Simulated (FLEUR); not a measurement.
# 1 ML Fe on W(001), 3 substrate layers: parallel and opposed starts, part 3 of 3

Aim: find out whether 1 ML Fe on W(001), 3 substrate layers carries moments, and which collinear order costs least.

FLEUR MaX-R8.1; PBE; all-electron FLAPW film, Dirac cores, scalar-relativistic bands.

So far, largest spin moment in the muffin-tin sphere (μB): step 2 (run 1 (ferro +)) 2.22; step 3 (order 2, typed as antiferro q=(1/2,1/2,0) +-) 2.49.

### Step 6. Spin–orbit coupling, moments along z

Level of this step: PBE; all-electron FLAPW film, Dirac cores, scalar-relativistic bands with spin-orbit coupling (FLEUR).

Spin–orbit coupling ties the spins to the lattice and lets orbital moments form.

A new self-consistent run of the start antiferro q=(1/2,1/2,0) +-, with the moments along z. The k list default-1 (kpts.xml, not shown) is a Γ-centred 12×6×1 mesh.

inp.xml reads:

```
<?xml version="1.0" encoding="UTF-8" standalone="no"?>
<fleurInput fleurInputVersion="0.39">
   <comment>
      FeW3
   </comment>
   <calculationSetup>
      <cutoffs Kmax="3.6" Gmax="10.8" GmaxXC="10.8" numbands="276"/>
      <scfLoop itmax="140" minDistance="0.00002" maxIterBroyd="15" imix="Anderson" alpha="0.03" precondParam="0.0" spinf="2.0" sdNocoIR="T"/>
      <coreElectrons ctail="T" frcor="F" kcrel="0" coretail_lmax="0"/>
      <xcFunctional name="pbe" relativisticCorrections="F"/>
      <magnetism jspins="2"/>
      <soc l_soc="T" theta="0.0" phi="0.0" spav="F"/>
      <expertModes spex="0" secvar="F"/>
      <geometryOptimization l_f="F" forcealpha="1.0" forcemix="BFGS" epsdisp="0.00001" epsforce="0.00001"/>
      <ldaU l_linMix="F" mixParam="0.05" spinf="1.0"/>
   </calculationSetup>
   <cell>
      <bzIntegration valenceElectrons="116.0" mode="hist" fermiSmearingEnergy="0.00183747">
         <kPointListSelection listName="default-1"/>
         <xi:include xmlns:xi="http://www.w3.org/2001/XInclude" href="kpts.xml"> </xi:include>
      </bzIntegration>
      <xi:include xmlns:xi="http://www.w3.org/2001/XInclude" href="sym.xml"> </xi:include>
      <filmLattice scale="1.0" dVac="14.0" dTilda="16.5">
         <bravaisMatrixFilm>
            <row-1>    5.9803973692603734     5.9803973692603734</row-1>
            <row-2>    0.0000000000000000    11.9607947385207467</row-2>
         </bravaisMatrixFilm>
         <vacuumEnergyParameters vacuum="1" spinUp="-.25" spinDown="-.25"/>
         <vacuumEnergyParameters vacuum="2" spinUp="-.25" spinDown="-.25"/>
      </filmLattice>
   </cell>
   <atomSpecies>
      <species name="Tungsten (W)" element="W" atomicNumber="74">
         <mtSphere radius="2.34" gridPoints="773" logIncrement="0.017"/>
         <atomicCutoffs lmax="8" lnonsphr="6"/>
         <electronConfig flipSpins="F">
            <coreConfig>(1s1/2) (2s1/2) (2p1/2) (2p3/2) (3s1/2) (3p1/2) (3p3/2) (4s1/2) (3d3/2) (3d5/2) (4p1/2) (4p3/2) (4d3/2) (4d5/2) (4f5/2) (4f7/2)</coreConfig>
            <valenceConfig>(5s1/2) (5p1/2) (5p3/2) (6s1/2) (5d3/2) (5d5/2)</valenceConfig>
            <stateOccupation state="(5d3/2)" spinUp="0.800000" spinDown="0.800000"/>
            <stateOccupation state="(5d5/2)" spinUp="1.200000" spinDown="1.200000"/>
         </electronConfig>
         <energyParameters s="6" p="6" d="5" f="5"/>
         <lo type="SCLO" l="0" n="5" eDeriv="0"/>
         <lo type="SCLO" l="1" n="5" eDeriv="0"/>
      </species>
      <species name="Iron (Fe) 3.000" element="Fe" atomicNumber="26">
         <mtSphere radius="2.34" gridPoints="773" logIncrement="0.016"/>
         <atomicCutoffs lmax="8" lnonsphr="6"/>
         <electronConfig flipSpins="F">
            <coreConfig>(1s1/2) (2s1/2) (2p1/2) (2p3/2)</coreConfig>
            <valenceConfig>(3s1/2) (3p1/2) (3p3/2) (4s1/2) (3d3/2) (3d5/2)</valenceConfig>
            <stateOccupation state="(3d3/2)" spinUp="1.5" spinDown="0.9"/>
            <stateOccupation state="(3d5/2)" spinUp="3.0" spinDown="0.6"/>
         </electronConfig>
         <energyParameters s="4" p="4" d="3" f="4"/>
         <lo type="SCLO" l="0" n="3" eDeriv="0"/>
         <lo type="SCLO" l="1" n="3" eDeriv="0"/>
      </species>
      <species name="Iron (Fe) -3.000" element="Fe" atomicNumber="26">
         <mtSphere radius="2.34" gridPoints="773" logIncrement="0.016"/>
         <atomicCutoffs lmax="8" lnonsphr="6"/>
         <electronConfig flipSpins="F">
            <coreConfig>(1s1/2) (2s1/2) (2p1/2) (2p3/2)</coreConfig>
            <valenceConfig>(3s1/2) (3p1/2) (3p3/2) (4s1/2) (3d3/2) (3d5/2)</valenceConfig>
            <stateOccupation state="(3d3/2)" spinUp="0.9" spinDown="1.5"/>
            <stateOccupation state="(3d5/2)" spinUp="0.6" spinDown="3.0"/>
         </electronConfig>
         <energyParameters s="4" p="4" d="3" f="4"/>
         <lo type="SCLO" l="0" n="3" eDeriv="0"/>
         <lo type="SCLO" l="1" n="3" eDeriv="0"/>
      </species>
   </atomSpecies>
   <atomGroups>
      <atomGroup species="Tungsten (W)">
         <filmPos label="                   1">.0000000000 .0000000000 -4.2601022386</filmPos>
         <force calculate="T" relaxXYZ="TTT"/>
      </atomGroup>
      <atomGroup species="Tungsten (W)">
         <filmPos label="                   2">.0000000000 1.000/2.000 -4.2601022386</filmPos>
         <force calculate="T" relaxXYZ="TTT"/>
      </atomGroup>
      <atomGroup species="Tungsten (W)">
         <filmPos label="                   3">1.000/2.000 .0000000000 -1.2698738332</filmPos>
         <force calculate="T" relaxXYZ="TTT"/>
      </atomGroup>
      <atomGroup species="Tungsten (W)">
         <filmPos label="                   4">1.000/2.000 1.000/2.000 -1.2698738332</filmPos>
         <force calculate="T" relaxXYZ="TTT"/>
      </atomGroup>
      <atomGroup species="Tungsten (W)">
         <filmPos label="                   5">.0000000000 .0000000000 1.7203192458</filmPos>
         <force calculate="T" relaxXYZ="TTT"/>
      </atomGroup>
      <atomGroup species="Tungsten (W)">
         <filmPos label="                   6">.0000000000 1.000/2.000 1.7203192458</filmPos>
         <force calculate="T" relaxXYZ="TTT"/>
      </atomGroup>
      <atomGroup species="Iron (Fe) 3.000">
         <filmPos label="                   7">1.000/2.000 .0000000000 4.2601022386</filmPos>
         <force calculate="T" relaxXYZ="TTT"/>
      </atomGroup>
      <atomGroup species="Iron (Fe) -3.000">
         <filmPos label="                   8">1.000/2.000 1.000/2.000 4.2601022386</filmPos>
         <force calculate="T" relaxXYZ="TTT"/>
      </atomGroup>
   </atomGroups>
   <output dos="F" band="F" slice="F">
      <bandDOS minEnergy="-.5*Htr" maxEnergy="0.5*Htr" sigma="0.015" storeEVData="T"/>
      <plotting iplot="0" polar="F">
         <plot TwoD="T" vec1="  1.0  0.0  0.0" vec2="  0.0  1.0  0.0" vec3="  0.0  0.0  1.0" zero="  0.0  0.0 -0.5" file="plot"/>
      </plotting>
      <moessbauerParams electricFieldGradient="F" isomerShift="F" coreHyperfine="F" valenceHyperfine="F"/>
   </output>
</fleurInput>
```

crystal.txt reads:

```
FeW3
&input film=T cartesian=F /
3.16469000000  3.16469000000  0.00000000000
0.00000000000  6.32938000000  0.00000000000
0.00000000000  0.00000000000  1.00000000000
1.8897261246
1.0 1.0 1.0

8
74 0.00000000000  0.00000000000  -4.26010223855
74 0.00000000000  0.50000000000  -4.26010223855
74 0.50000000000  0.00000000000  -1.26987383322
74 0.50000000000  0.50000000000  -1.26987383322
74 0.00000000000  0.00000000000  1.72031924584
74 0.00000000000  0.50000000000  1.72031924584
26 0.50000000000  0.00000000000  4.26010223855 : 3.000
26 0.50000000000  0.50000000000  4.26010223855 : -3.000

&soc 0.0000000 0.0000000 /
&kpt div1=12 div2=6 div3=1 gamma=T /
```

The run is started by

```
$ OMP_NUM_THREADS=1 inpgen -f crystal.txt > inpgen.log  # inp.xml is then edited as shown
$ OMP_NUM_THREADS=1 mpirun -n 4 fleur_MPI > fleur.log
```

What it wrote:

```text
[banner, memory and clock lines left out]
Welcome to FLEUR        (www.flapw.de)
      MaX-Release 8.1          (www.max-centre.eu)

 ========== k-point set info ==========
 Selected k-point list: default-1
 k-point list type: mesh
 0 x 0 x 0
 Number of k points: 40

 [... set-up left out ...]
 Iteration:     1   Distance:      16.71187057 me/bohr^3
 Iteration:     2   Distance:      13.87254040 me/bohr^3
 Iteration:     3   Distance:      12.75779662 me/bohr^3
 Iteration:     4   Distance:      13.21756037 me/bohr^3
 Iteration:     5   Distance:       9.24791521 me/bohr^3
 Iteration:     6   Distance:       9.57758893 me/bohr^3
 Iteration:     7   Distance:       5.78034135 me/bohr^3
 Iteration:     8   Distance:       5.04261164 me/bohr^3
 Iteration:     9   Distance:       6.82850388 me/bohr^3
 Iteration:    10   Distance:       5.26197757 me/bohr^3
[... 23 iterations left out ...]
 Iteration:    34   Distance:       0.00212744 me/bohr^3
 Iteration:    35   Distance:       0.00283772 me/bohr^3
 Iteration:    36   Distance:       0.00170465 me/bohr^3
 Iteration:    37   Distance:       0.00077492 me/bohr^3
 Iteration:    38   Distance:       0.00069736 me/bohr^3
 Iteration:    39   Distance:       0.00022011 me/bohr^3
 Iteration:    40   Distance:       0.00014390 me/bohr^3
 Iteration:    41   Distance:       0.00014287 me/bohr^3
 Iteration:    42   Distance:       0.00005521 me/bohr^3
 Iteration:    43   Distance:       0.00000927 me/bohr^3

 ********************************************************************
 Run finished successfully
 Stop message:
   all done
 ********************************************************************

--- out.xml (last complete iteration) ---
<iteration numberForCurrentRun="   43" overallNumber="   43">
         [... left out ...]
         <bandgap value="0.0000002109" units="eV"/>
         <sumValenceSingleParticleEnergies value="-142.1499129531" units="Htr"/>
         <FermiEnergy value="-0.1569808817" units="Htr"/>
         [... left out ...]
         <coreStates atomType="     5" atomicNumber=" 74" spin="2" kinEnergy="   9042.9465057200" eigValSum="  -4960.8552233084" lostElectrons=" 0.005873">
            <state n="1" l="0" j="0.5" energy="-2550.3919515085" weight="1.0000000000"/>
            <state n="2" l="0" j="0.5" energy="-439.8647377392" weight="1.0000000000"/>
            <state n="2" l="1" j="0.5" energy="-420.5832533360" weight="1.0000000000"/>
            <state n="2" l="1" j="1.5" energy="-370.8647320025" weight="2.0000000000"/>
            <state n="3" l="0" j="0.5" energy="-101.2775463343" weight="1.0000000000"/>
            <state n="3" l="1" j="0.5" energy="-92.7011484959" weight="1.0000000000"/>
            <state n="3" l="1" j="1.5" energy="-81.9498171959" weight="2.0000000000"/>
            <state n="4" l="0" j="0.5" energy="-20.8733028003" weight="1.0000000000"/>
[... rest left out ...]
```

Wall time 44 min (4 MPI ranks of Arm Neoverse V1, shared host); peak memory 1.8 GiB; 2.9 h of CPU time.

Spin moment in the muffin-tin sphere by atom:

| atom | spin moment in the muffin-tin sphere (μB) |
| --- | --- |
| W1 | 0.00 |
| W2 | 0.00 |
| W3 | 0.03 |
| W4 | -0.03 |
| W5 | 0.00 |
| W6 | 0.00 |
| Fe7 | 2.51 |
| Fe8 | -2.51 |

This step gave:

- free energy: -2708684.3707 eV
- program's band gap on this mesh (in a metal only a level spacing): 2.11e-7 eV
- magnetization: 0 μB
- final state: antiferromagnetic
- orbital moment along the spin: 0.1619 μB

Orbital moment in the sphere, along the spin axis by atom:

| atom | orbital moment in the sphere, along the spin axis (μB) |
| --- | --- |
| W1 | 0.000 |
| W2 | 0.000 |
| W3 | 0.001 |
| W4 | -0.001 |
| W5 | 0.000 |
| W6 | 0.000 |
| Fe7 | 0.162 |
| Fe8 | -0.162 |

### Step 7. What came out

```
lowest state found                                                          : antiferromagnetic (typed antiferro q=(1/2,1/2,0) +-)
largest site spin moment                                                    : 2.49 μB
next finished state                                                         : ferromagnetic, with opposed induced moments, 119 meV a seeded atom higher
energy gained by spin polarisation                                          : 374 meV a seeded atom
orbital moment on the atom of largest spin, along its spin (spin–orbit run) : 0.162 μB
```

In words: The lowest state found is antiferromagnetic, reached from the start antiferro q=(1/2,1/2,0) +-, with moments up to 2.49 μB. The next finished state costs 119 meV a seeded atom. The orbital moment is parallel to the spin. This is the lowest of 3 finished starts, no proof of the ground state. Core electrons leak out of the spheres (0.047 e), which costs some accuracy. A substrate of 3 unrelaxed layers is a model; thickness and relaxation can move these numbers.

[Logs and program files are shortened in this print: banners, set-up blocks, solver, clock and traceback lines can be left out without a mark of their own.]

[Logs are printed without paths, hosts, clocks, repeated set-up lines and the standing remarks that a program may print on its own settings, such as how far it seeks lower states.]

[Hosts, paths, dates, database ids (printed as entryN), source tags and the programs' standing remarks are cut or masked in the printed files.]

[Where a cell is said to come from a database of computed structures, the database is the Materials Project.]
